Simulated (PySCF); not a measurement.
Gas-phase reaction: 2 SiCl + 5 SiF₄ ⇌ SiCl₂F₂ + 6 SiF₃

Energies from PySCF, thermal terms from the rigid-rotor harmonic-oscillator model, ideal gas at 1 bar. † marks an energy on the PBE0/def2-TZVP geometry and frequencies; other levels use their own. 6-31G* has spherical d functions here. Open shells (unrestricted): SiCl (multiplicity 2), SiF₃ (multiplicity 2); the rest are closed-shell singlets. Spin-orbit splitting is ignored; it lowers the true energy and changes the entropy of SiCl.

r2SCAN/def2-TZVP† gives ΔH°(298 K) = 526 kJ.

### Question
What do PBE0/def2-QZVP†, HF/6-31G*, PBE/def2-TZVP† give?

### Answer
PBE0/def2-QZVP†: 558 kJ; HF/6-31G*: 596 kJ; PBE/def2-TZVP†: 524 kJ. For scale, ΔH°(298 K) is 526 kJ at this level, 657 kJ at ωB97M-V/def2-TZVP†, and runs from 523 to 745 kJ over the 20 levels computed.
